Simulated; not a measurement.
# Mg on Ag(111): change of the work function, part 2 of 4

Aim: the work function of Ag(111) at several coverages of Mg (fcc site), and the dipole that each adsorbate carries.

Plane-wave DFT, PBE, built-in PAW.

So far, work function, upper face (eV): step 2 (the clean slab) 4.47.

## 3. Adsorbate added, k-mesh 4×4×1, coverage 0.111 ML

System of this step: Mg/Ag(111). The cell holds 37 atoms: 36 Ag and 1 Mg. Its edges and angles: a = 8.676 Å, b = 8.676 Å, c = 27.588 Å, α = 90.0°, β = 90.0°, γ = 60.0°. Vacuum lies along c.

The clean slab as it ended is repeated in the plane and the adsorbate is set on one face; the cell's size fixes the coverage, and the k-mesh shrinks with it to keep the sampling density about even. Adsorbate and upper layers relax, since the dipole depends on the height.

input.yaml reads:

```yaml
crystal:
  lattice:
    - [8.6762002052, 1.0e-10, 0.0]
    - [4.3381001025, 7.5138097861, 0.0]
    - [0.0, 0.0, 27.5881159926]
  atoms:
    - { symbol: Ag, position: [0.0, 0.0, 0.3262274235] }
    - { symbol: Ag, position: [0.1111111111, 0.1111111111, 0.4118208944] }
    - { symbol: Ag, position: [0.2222222222, 0.2222222222, 0.4984045679] }
    - { symbol: Ag, position: [0.0, 0.0, 0.5858044552] }
    - { symbol: Ag, position: [0.0, 0.3333333333, 0.3262274235] }
    - { symbol: Ag, position: [0.1111111111, 0.4444444444, 0.4118208944] }
    - { symbol: Ag, position: [0.2222222222, 0.5555555556, 0.4984045679] }
    - { symbol: Ag, position: [0.0, 0.3333333333, 0.5858044552] }
    - { symbol: Ag, position: [0.0, 0.6666666667, 0.3262274235] }
    - { symbol: Ag, position: [0.1111111111, 0.7777777778, 0.4118208944] }
    - { symbol: Ag, position: [0.2222222222, 0.8888888889, 0.4984045679] }
    - { symbol: Ag, position: [0.0, 0.6666666667, 0.5858044552] }
    - { symbol: Ag, position: [0.3333333333, 0.0, 0.3262274235] }
    - { symbol: Ag, position: [0.4444444444, 0.1111111111, 0.4118208944] }
    - { symbol: Ag, position: [0.5555555556, 0.2222222222, 0.4984045679] }
    - { symbol: Ag, position: [0.3333333333, 0.0, 0.5858044552] }
    - { symbol: Ag, position: [0.3333333333, 0.3333333333, 0.3262274235] }
    - { symbol: Ag, position: [0.4444444444, 0.4444444444, 0.4118208944] }
    - { symbol: Ag, position: [0.5555555556, 0.5555555556, 0.4984045679] }
    - { symbol: Ag, position: [0.3333333333, 0.3333333333, 0.5858044552] }
    - { symbol: Ag, position: [0.3333333333, 0.6666666667, 0.3262274235] }
    - { symbol: Ag, position: [0.4444444444, 0.7777777778, 0.4118208944] }
    - { symbol: Ag, position: [0.5555555556, 0.8888888889, 0.4984045679] }
    - { symbol: Ag, position: [0.3333333333, 0.6666666667, 0.5858044552] }
    - { symbol: Ag, position: [0.6666666667, 0.0, 0.3262274235] }
    - { symbol: Ag, position: [0.7777777778, 0.1111111111, 0.4118208944] }
    - { symbol: Ag, position: [0.8888888889, 0.2222222222, 0.4984045679] }
    - { symbol: Ag, position: [0.6666666667, 0.0, 0.5858044552] }
    - { symbol: Ag, position: [0.6666666667, 0.3333333333, 0.3262274235] }
    - { symbol: Ag, position: [0.7777777778, 0.4444444444, 0.4118208944] }
    - { symbol: Ag, position: [0.8888888889, 0.5555555556, 0.4984045679] }
    - { symbol: Ag, position: [0.6666666667, 0.3333333333, 0.5858044552] }
    - { symbol: Ag, position: [0.6666666667, 0.6666666667, 0.3262274235] }
    - { symbol: Ag, position: [0.7777777778, 0.7777777778, 0.4118208944] }
    - { symbol: Ag, position: [0.8888888889, 0.8888888889, 0.4984045679] }
    - { symbol: Ag, position: [0.6666666667, 0.6666666667, 0.5858044552] }
    - { symbol: Mg, position: [0.1111111111, 0.1111111111, 0.6737725765] }
kpoints:
  mp_grid: { grid: [4, 4, 1] }
hamiltonian:
  xc: pbe
scf:
  occupations: { method: fermi_dirac, width: 0.1 }
  convergence: { dr2_threshold: 1.0e-08 }
efield:
  axis: 3
  dipole_correction: true
  ramp_position: 0.97
  ramp_width: 0.06
relax:
  f_tol: 0.02
  max_steps: 60
  constraints:
    - { sites: [0, 1, 4, 5, 8, 9, 12, 13, 16, 17, 20, 21, 24, 25, 28, 29, 32, 33] }
output:
  write_potential: true
  write_density: true
  volumetric_format: npy
```

Run with:

```console
$ dft run input.yaml --threads 4 --pin off --max-ram 16384MiB --backend cpu --events-out ev --progress --plain --runs-dir out
```

Numbers of over 12 decimals in the logs are rounded to 6 here.

Log:

```text
[...]
Crystal: 37 atoms, lattice volume = 1798.506 Å³
Basis set: ecut = 420 eV, 35175 PW (Γ), exchange–correlation on 120×120×384 points (8 copies of the dense FFT grid, shifted against one another)
Bands: 417, of which v1, the nominal top of the filled ones, is band 347 counted from 1 (346 counted from 0)
Symmetry: 6 space group operations
[...]
k-points: 4 of 16 (time reversal used)
[...]
SCF iter   1: F=—  HF=-275177.286255 eV  |F-HF|=—  |Δ(HF+E_count)|=         —  Δρ=1.31e-3  dr2=3.87e-1  ethr=1.77e-3  p=0.338 e·Å  D=3.40e-2 V/Å  ΔV_dip=-0.94 eV  dr2_dipole=1.48e-1  V_vac-E_F(+/−)=3.48/4.42 eV  ⟨swp⟩=6.2  Hψ=6418  notcnv=0  defer=169
[...]
SCF iter   9: F=-275177.310710 eV  HF=-275177.310710 eV  |F-HF|=1.32e-8  |Δ(HF+E_count)|=   4.38e-8  Δρ=6.07e-7  dr2=6.33e-9  ethr=1.44e-12  p=0.314 e·Å  D=3.16e-2 V/Å  ΔV_dip=-0.87 eV  dr2_dipole=2.53e-12  V_vac-E_F(+/−)=3.60/4.47 eV  ⟨swp⟩=7.0  Hψ=10613  notcnv=0
SCF 1 converged in 9 iterations: F = -275177.310710 eV  dr2 = 6.33e-9
[...]
relax step   1: F+E_penalty+E_count = -275177.31071035 eV  Δ(F+E_penalty+E_count) = +0.000e0 eV  max|allowed force component| = 5.668e-1 eV/Å  Δτ_max = 0.0000 Å  (9 SCF iters, accepted)
[...]
SCF iter   9: F=-275177.367738 eV  HF=-275177.367738 eV  |F-HF|=7.16e-9  |Δ(HF+E_count)|=   2.24e-8  Δρ=2.91e-7  dr2=1.67e-9  ethr=1.44e-12  p=0.315 e·Å  D=3.17e-2 V/Å  ΔV_dip=-0.87 eV  dr2_dipole=2.42e-11  V_vac-E_F(+/−)=3.59/4.47 eV  ⟨swp⟩=8.0  Hψ=9237  notcnv=0
SCF 2 converged in 9 iterations: F = -275177.367738 eV  dr2 = 1.67e-9
[...]
relax step   2: F+E_penalty+E_count = -275177.36773771 eV  Δ(F+E_penalty+E_count) = -5.703e-2 eV  max|allowed force component| = 3.993e-1 eV/Å  Δτ_max = 0.1243 Å  (9 SCF iters, accepted)
SCF iter   1: F=—  HF=-275177.393720 eV  |F-HF|=—  |Δ(HF+E_count)|=         —  Δρ=8.48e-4  dr2=2.05e-2  ethr=2.58e-5  p=0.315 e·Å  D=3.17e-2 V/Å  ΔV_dip=-0.87 eV  dr2_dipole=8.20e-6  V_vac-E_F(+/−)=3.59/4.47 eV  ⟨swp⟩=9.2  Hψ=7929  notcnv=0  defer=20
[...]
SCF iter   9: F=-275177.390426 eV  HF=-275177.390426 eV  |F-HF|=1.09e-8  |Δ(HF+E_count)|=   4.62e-8  Δρ=4.87e-7  dr2=4.13e-9  ethr=1.44e-12  p=0.315 e·Å  D=3.17e-2 V/Å  ΔV_dip=-0.87 eV  dr2_dipole=2.14e-11  V_vac-E_F(+/−)=3.59/4.47 eV  ⟨swp⟩=9.0  Hψ=9924  notcnv=0
SCF 3 converged in 9 iterations: F = -275177.390426 eV  dr2 = 4.13e-9
relax step   3: F+E_penalty+E_count = -275177.39042572 eV  Δ(F+E_penalty+E_count) = -2.269e-2 eV  max|allowed force component| = 2.394e-1 eV/Å  Δτ_max = 0.1959 Å  (9 SCF iters, accepted)
SCF iter   1: F=—  HF=-275177.399411 eV  |F-HF|=—  |Δ(HF+E_count)|=         —  Δρ=3.33e-4  dr2=2.73e-3  ethr=2.45e-6  p=0.315 e·Å  D=3.17e-2 V/Å  ΔV_dip=-0.87 eV  dr2_dipole=1.41e-4  V_vac-E_F(+/−)=3.59/4.46 eV  ⟨swp⟩=7.0  Hψ=5419  notcnv=0  defer=71
[...]
SCF iter   8: F=-275177.400745 eV  HF=-275177.400745 eV  |F-HF|=2.74e-9  |Δ(HF+E_count)|=   1.28e-8  Δρ=4.57e-7  dr2=6.45e-9  ethr=1.44e-12  p=0.314 e·Å  D=3.16e-2 V/Å  ΔV_dip=-0.87 eV  dr2_dipole=6.69e-10  V_vac-E_F(+/−)=3.59/4.47 eV  ⟨swp⟩=6.5  Hψ=9828  notcnv=0
SCF 4 converged in 8 iterations: F = -275177.400745 eV  dr2 = 6.45e-9
relax step   4: F+E_penalty+E_count = -275177.40074514 eV  Δ(F+E_penalty+E_count) = -1.032e-2 eV  max|allowed force component| = 8.795e-3 eV/Å  Δτ_max = 0.0391 Å  (8 SCF iters, accepted)
NSCF: frozen V_eff on 4 k-points
[...]
WARN: The output density's exchange-correlation potential varies sharply where the density is thin. Do not read a vacuum level from v_tot or v_xc, or from such a field of the output density. On a cell that repeats whose density bears no net charge and no dipole along the vacuum's axis use v_es (v_loc + v_h of the components); under efield.dipole_correction with no amplitude use v_es + v_field, which holds any externa [...]
SCF converged after 8 iterations
Free energy (F): -275177.400745 eV
[...]
Internal energy: -275177.016047 eV  (E = F + TS)
E sigma→0 (E₀):  -275177.208396 eV
Entropy (-TS):   -0.384698 eV (-10.397 meV/atom)
Fermi energy:    3.444452 eV
Dipole field:    D = 0.031601 V/Å  (p = 0.314092 e·Å, saw-weighted, corrected)
Work function:   Φ+ = 3.5939 eV   Φ− = 4.4657 eV
[...]
--- Forces (eV/Å), atoms counted from 1 ---
  atom   1  Ag    -0.02271067    -0.01311201    -0.15853859
  atom   2  Ag     0.00000000     0.00000000     0.08731491
  atom   3  Ag     0.00066855     0.00038599     0.00819795
  atom   4  Ag     0.00761678     0.00439755     0.00441443
  atom   5  Ag    -0.00000000     0.02622402    -0.15853859
  atom   6  Ag     0.01677195     0.01246795     0.13962368
  atom   7  Ag     0.00265642    -0.00153369    -0.00383688
  atom   8  Ag     0.00000000    -0.00879510     0.00441443
  atom   9  Ag    -0.00665995     0.00384512    -0.13486878
  atom  10  Ag    -0.00241159    -0.02075891     0.13962368
  atom  11  Ag     0.00000000    -0.00077198     0.00819795
  atom  12  Ag     0.00535727    -0.00309302     0.00797128
  atom  13  Ag     0.02271067    -0.01311201    -0.15853859
  atom  14  Ag     0.01918354     0.00829095     0.13962368
  atom  15  Ag    -0.00000000     0.00306737    -0.00383688
  atom  16  Ag    -0.00761678     0.00439755     0.00441443
  atom  17  Ag     0.01280776     0.00739456    -0.13170678
  atom  18  Ag     0.00000000     0.00000000     0.17653001
  atom  19  Ag    -0.00265642    -0.00153369    -0.00383688
  atom  20  Ag    -0.00344198    -0.00198723    -0.00006261
  atom  21  Ag     0.00000000    -0.01478912    -0.13170678
  atom  22  Ag     0.00241159    -0.02075891     0.13962368
  atom  23  Ag    -0.00123547     0.00071330    -0.00584165
  atom  24  Ag    -0.00000000     0.00397445    -0.00006261
  atom  25  Ag     0.00000000    -0.00769024    -0.13486878
  atom  26  Ag    -0.01918354     0.00829095     0.13962368
  atom  27  Ag    -0.00066855     0.00038599     0.00819795
  atom  28  Ag    -0.00000000     0.00618604     0.00797128
  atom  29  Ag    -0.01280776     0.00739456    -0.13170678
  atom  30  Ag    -0.01677195     0.01246795     0.13962368
  atom  31  Ag     0.00000000    -0.00142660    -0.00584165
  atom  32  Ag     0.00344198    -0.00198723    -0.00006261
  atom  33  Ag     0.00665995     0.00384512    -0.13486878
  atom  34  Ag     0.00000000     0.00000000     0.14943634
  atom  35  Ag     0.00123547     0.00071330    -0.00584165
  atom  36  Ag    -0.00535727    -0.00309302     0.00797128
  atom  37  Mg    -0.00000000     0.00000000    -0.00821717
  max |Σ_I F_I| component: 8.69e-6 eV/Å
--- Band table (eV) ---
  k-point 0: bands = [... 343 lower, 1.7607, 2.6790, 2.7743, 2.7743, 2.9504, 2.9504, 2.9721, 3.2616, ... 66 higher]
  k-point 1: bands = [... 343 lower, 2.3223, 2.4861, 2.5573, 2.7979, 3.3101, 3.7314, 3.7405, 3.9508, ... 66 higher]
  k-point 2: bands = [... 343 lower, 3.1486, 3.1494, 3.1686, 3.5160, 3.7570, 3.8107, 3.8134, 3.8503, ... 66 higher]
  k-point 3: bands = [... 343 lower, 3.2692, 3.3142, 3.3378, 3.5295, 3.6336, 3.7672, 3.8198, 3.9359, ... 66 higher]
--- Relaxed structure (4 steps of the walk, 4 accepted, 0 SCFs on fresh bases) ---
  F+E_penalty+E_count = -275177.40074514 eV   max|allowed force component| = 8.795e-3 eV/Å
  atoms:
    - { symbol: Ag, position: [1.1111113280699717e-11, 1.1111113280699722e-11, 0.326227] }
    - { symbol: Ag, position: [0.111111, 0.111111, 0.411821] }
    - { symbol: Ag, position: [0.222179, 0.222179, 0.498225] }
    - { symbol: Ag, position: [-0.00169434, -0.00169434, 0.585504] }
    - { symbol: Ag, position: [1.1111084274872951e-11, 0.333333, 0.326227] }
    - { symbol: Ag, position: [0.111111, 0.444444, 0.411821] }
    - { symbol: Ag, position: [0.222650, 0.555342, 0.498904] }
    - { symbol: Ag, position: [-0.00169434, 0.336722, 0.585504] }
    - { symbol: Ag, position: [-2.2222224060897133e-11, 0.666667, 0.326227] }
    - { symbol: Ag, position: [0.111111, 0.777778, 0.411821] }
    - { symbol: Ag, position: [0.222179, 0.888976, 0.498225] }
    - { symbol: Ag, position: [-0.000352019, 0.666843, 0.585758] }
    - { symbol: Ag, position: [0.333333, 1.1111113280699722e-11, 0.326227] }
    - { symbol: Ag, position: [0.444444, 0.111111, 0.411821] }
    - { symbol: Ag, position: [0.555342, 0.222650, 0.498904] }
    - { symbol: Ag, position: [0.336722, -0.00169434, 0.585504] }
    - { symbol: Ag, position: [0.333333, 0.333333, 0.326227] }
    - { symbol: Ag, position: [0.444444, 0.444444, 0.411821] }
    - { symbol: Ag, position: [0.555342, 0.555342, 0.498904] }
    - { symbol: Ag, position: [0.333191, 0.333191, 0.586829] }
    - { symbol: Ag, position: [0.333333, 0.666667, 0.326227] }
    - { symbol: Ag, position: [0.444444, 0.777778, 0.411821] }
    - { symbol: Ag, position: [0.555453, 0.888940, 0.498239] }
    - { symbol: Ag, position: [0.333191, 0.666951, 0.586829] }
    - { symbol: Ag, position: [0.666667, -2.2222204306928902e-11, 0.326227] }
    - { symbol: Ag, position: [0.777778, 0.111111, 0.411821] }
    - { symbol: Ag, position: [0.888976, 0.222179, 0.498225] }
    - { symbol: Ag, position: [0.666843, -0.000352019, 0.585758] }
    - { symbol: Ag, position: [0.666667, 0.333333, 0.326227] }
    - { symbol: Ag, position: [0.777778, 0.444444, 0.411821] }
    - { symbol: Ag, position: [0.888940, 0.555453, 0.498239] }
    - { symbol: Ag, position: [0.666951, 0.333191, 0.586829] }
    - { symbol: Ag, position: [0.666667, 0.666667, 0.326227] }
    - { symbol: Ag, position: [0.777778, 0.777778, 0.411821] }
    - { symbol: Ag, position: [0.888940, 0.888940, 0.498239] }
    - { symbol: Ag, position: [0.666843, 0.666843, 0.585758] }
    - { symbol: Mg, position: [0.111111, 0.111111, 0.663586] }
```

The job ended after 9.2 min (4 threads of Intel Xeon Platinum 8259CL at 2.50GHz (Skylake/Cascade Lake), shared host; peak memory 12 GiB; 28 min of CPU time).

Relaxation path:

| step | energy less that of the first step (eV) | largest force component (eV/Å) |
| --- | --- | --- |
| 1 | 0.0000 | 0.5668 |
| 2 | -0.0570 | 0.3993 |
| 3 | -0.0797 | 0.2394 |
| 4 | -0.0900 | 0.0088 |

Forces are held to the 6 operations that the run works with; a distortion that breaks them can't arise in this run.

The atoms that moved most (Å):

| atom | dx | dy | dz | length |
| --- | --- | --- | --- | --- |
| Mg37 | 0.000 | 0.000 | -0.281 | 0.281 |
| Ag20 | -0.002 | -0.001 | 0.028 | 0.028 |
| Ag24 | 0.000 | 0.002 | 0.028 | 0.028 |
| Ag32 | 0.002 | -0.001 | 0.028 | 0.028 |
| Ag8 | 0.000 | 0.025 | -0.008 | 0.027 |
| Ag4 | -0.022 | -0.013 | -0.008 | 0.027 |
| Ag16 | 0.022 | -0.013 | -0.008 | 0.027 |
| Ag15 | 0.000 | 0.003 | 0.014 | 0.014 |

Final coordinates:

```cif
data_structure
_symmetry_space_group_name_H-M 'P 1'
_symmetry_Int_Tables_number 1
_cell_length_a 8.6762
_cell_length_b 8.6762
_cell_length_c 27.5881
_cell_angle_alpha 90.000
_cell_angle_beta 90.000
_cell_angle_gamma 60.000
_cell_volume 1798.51
loop_
_atom_site_label
_atom_site_type_symbol
_atom_site_fract_x
_atom_site_fract_y
_atom_site_fract_z
_atom_site_occupancy
Ag1 Ag 0.00000 0.00000 0.32623 1
Ag2 Ag 0.11111 0.11111 0.41182 1
Ag3 Ag 0.22218 0.22218 0.49823 1
Ag4 Ag 0.99831 0.99831 0.58550 1
Ag5 Ag 0.00000 0.33333 0.32623 1
Ag6 Ag 0.11111 0.44444 0.41182 1
Ag7 Ag 0.22265 0.55534 0.49890 1
Ag8 Ag 0.99831 0.33672 0.58550 1
Ag9 Ag 0.00000 0.66667 0.32623 1
Ag10 Ag 0.11111 0.77778 0.41182 1
Ag11 Ag 0.22218 0.88898 0.49823 1
Ag12 Ag 0.99965 0.66684 0.58576 1
Ag13 Ag 0.33333 0.00000 0.32623 1
Ag14 Ag 0.44444 0.11111 0.41182 1
Ag15 Ag 0.55534 0.22265 0.49890 1
Ag16 Ag 0.33672 0.99831 0.58550 1
Ag17 Ag 0.33333 0.33333 0.32623 1
Ag18 Ag 0.44444 0.44444 0.41182 1
Ag19 Ag 0.55534 0.55534 0.49890 1
Ag20 Ag 0.33319 0.33319 0.58683 1
Ag21 Ag 0.33333 0.66667 0.32623 1
Ag22 Ag 0.44444 0.77778 0.41182 1
Ag23 Ag 0.55545 0.88894 0.49824 1
Ag24 Ag 0.33319 0.66695 0.58683 1
Ag25 Ag 0.66667 0.00000 0.32623 1
Ag26 Ag 0.77778 0.11111 0.41182 1
Ag27 Ag 0.88898 0.22218 0.49823 1
Ag28 Ag 0.66684 0.99965 0.58576 1
Ag29 Ag 0.66667 0.33333 0.32623 1
Ag30 Ag 0.77778 0.44444 0.41182 1
Ag31 Ag 0.88894 0.55545 0.49824 1
Ag32 Ag 0.66695 0.33319 0.58683 1
Ag33 Ag 0.66667 0.66667 0.32623 1
Ag34 Ag 0.77778 0.77778 0.41182 1
Ag35 Ag 0.88894 0.88894 0.49824 1
Ag36 Ag 0.66684 0.66684 0.58576 1
Mg37 Mg 0.11111 0.11111 0.66359 1
```

This step gave:

| Property | Result |
| --- | --- |
| energy at zero smearing | -275177.2084 eV |
| work function, upper face | 3.594 eV |
| work function, lower face | 4.466 eV |
| dipole along the normal | 0.3141 e·Å |
| step between the vacuum levels | -0.8718 eV |

Running mean over 2.361 Å of the planar mean; the ramp of the sawtooth is left out. Electron's electrostatic potential energy less the Fermi level against z:

z (Å), electron's electrostatic potential energy less the Fermi level (eV) and a bar from the least value:
```
        4       4.47 ##############################
        5       4.46 ##############################
        6       4.39 ##############################
        7       3.49 ###########################
        8      -2.25 ###########
        9      -5.86 #
       10      -6.04 
       11      -6.06 
       12      -5.92 
       13      -5.88 #
       14      -5.96 
       15      -5.67 #
       16      -5.94 
       17      -3.87 ######
       18       1.53 ######################
       19       2.70 #########################
       20       3.37 ###########################
       21       3.56 ###########################
       22       3.59 ############################
       23       3.59 ############################
       24       3.59 ############################
```

The relaxation took 4 steps and lowered the energy by 0.090 eV; the largest force on the free atoms ends at 0.0088 eV/Å.

The covered face has 3.59 eV, -0.88 eV against the clean one; the bare back face has moved by +0.02 eV, a measure of how thin the slab is.

[end of part 2 of 4]

[Logs are printed without paths, hosts, clocks, repeated set-up lines and the standing remarks that a program may print on its own settings, such as how far it seeks lower states.]

[Hosts, paths, dates, database ids (printed as entryN), source tags and the programs' standing remarks are cut or masked in the printed files.]

[Maps of the electrostatic potential energy from the program leave out the sawtooth potential of an applied field or a dipole correction, so their vacuum need not be flat; planar profiles and work functions include it.]
